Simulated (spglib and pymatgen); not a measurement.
**NaNd(CO₃)₂ in Pmc2₁**

Space group Pmc2₁ (No. 26); a = 5.1695 Å, b = 6.4102 Å, c = 7.1528 Å, α = β = γ = 90.00°

```csv
atom,site,symmetry,x,y,z
Na,2a,m..,0.0000,0.4823,0.0278
Nd,2b,m..,0.5000,0.1298,0.3280
C,2b,m..,0.5000,0.5802,0.2432
C,2a,m..,0.0000,0.0363,0.9986
O,2a,m..,0.0000,0.1419,0.4145
O,4c,1,0.2874,0.4837,0.2802
O,4c,1,0.2208,0.1252,0.0343
O,2b,m..,0.5000,0.2346,0.6648
```

**Question.** Expand the sites to the full conventional cell.

**Answer.** 20 atoms, in fractional coordinates:

| atom | x | y | z |
|---|---|---|---|
| Na | 0.0000 | 0.4823 | 0.0278 |
| Na | 0.0000 | 0.5177 | 0.5278 |
| Nd | 0.5000 | 0.1298 | 0.3280 |
| Nd | 0.5000 | 0.8702 | 0.8280 |
| C | 0.5000 | 0.4198 | 0.7432 |
| C | 0.5000 | 0.5802 | 0.2432 |
| C | 0.0000 | 0.0363 | 0.9986 |
| C | 0.0000 | 0.9637 | 0.4986 |
| O | 0.0000 | 0.1419 | 0.4145 |
| O | 0.0000 | 0.8581 | 0.9145 |
| O | 0.2874 | 0.4837 | 0.2802 |
| O | 0.2874 | 0.5163 | 0.7802 |
| O | 0.7126 | 0.4837 | 0.2802 |
| O | 0.7126 | 0.5163 | 0.7802 |
| O | 0.2208 | 0.1252 | 0.0343 |
| O | 0.2208 | 0.8748 | 0.5343 |
| O | 0.7792 | 0.1252 | 0.0343 |
| O | 0.7792 | 0.8748 | 0.5343 |
| O | 0.5000 | 0.2346 | 0.6648 |
| O | 0.5000 | 0.7654 | 0.1648 |

The structure is the DFT-relaxed one (GGA, GGA+U or r2SCAN) of Materials Project entry mp-1210138. Analysis: spglib and pymatgen, 0.01 Å.
